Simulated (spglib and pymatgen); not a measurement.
# MnNbSi: a form to analyse

Space group P-62m (No. 189); a = 6.486 Å, b = 6.486 Å, c = 3.636 Å, α = 90.00°, β = 90.00°, γ = 120.00°

| atom | site | symmetry | x | y | z |
|---|---|---|---|---|---|
| Mn | 3f | m2m | 0.0000 | 0.2466 | 0.0000 |
| Nb | 3g | m2m | 0.4152 | 0.4152 | 0.5000 |
| Si | 1b | -62m | 0.0000 | 0.0000 | 0.5000 |
| Si | 2c | -6.. | 0.3333 | 0.6667 | 0.0000 |

Question: Which lines does a powder of this crystal give with Cu Kα1 radiation (λ = 1.54056 Å)?

Answer: Simulated powder pattern, Cu Kα1, λ = 1.54056 Å (kinematic, ideal powder, no thermal factors, no anomalous dispersion; the 30 strongest lines at most, above 1 %, up to 2θ = 90°):

```csv
2θ (°),I/Imax (%),hkl
24.46,4.0,(0001)
27.48,14,(1 1 -2 0)
29.23,10,(1 0 -1 1)
31.84,14,(2 0 -2 0)
37.12,100,(1 1 -2 1)
40.55,75,(2 0 -2 1)
42.55,49,(2 1 -3 0)
48.58,13,(3 0 -3 0)
49.69,6.2,(2 1 -3 1)
50.14,21,(0002)
56.72,2.2,(2 2 -4 0)
58.12,3.6,(1 1 -2 2)
59.26,14,(3 1 -4 0)
60.63,4.5,(2 0 -2 2)
62.68,2.3,(2 2 -4 1)
65.08,27,(3 1 -4 1)
66.53,2.2,(4 0 -4 0)
67.81,23,(2 1 -3 2)
72.03,1.6,(4 0 -4 1)
72.39,7.8,(3 0 -3 2)
73.41,1.7,(3 2 -5 0)
77.86,1.7,(4 1 -5 0)
78.72,17,(3 2 -5 1)
79.07,1.7,(2 2 -4 2)
81.26,12,(3 1 -4 2)
83.08,5.0,(4 1 -5 1)
85.45,8.4,(1 1 -2 3)
86.57,5.0,(5 0 -5 0)
87.61,8.0,(2 0 -2 3)
87.75,1.9,(4 0 -4 2)
```

Coordinates from mp-7829 of the Materials Project (computed, not measured). By spglib and pymatgen, symprec 0.01 Å.
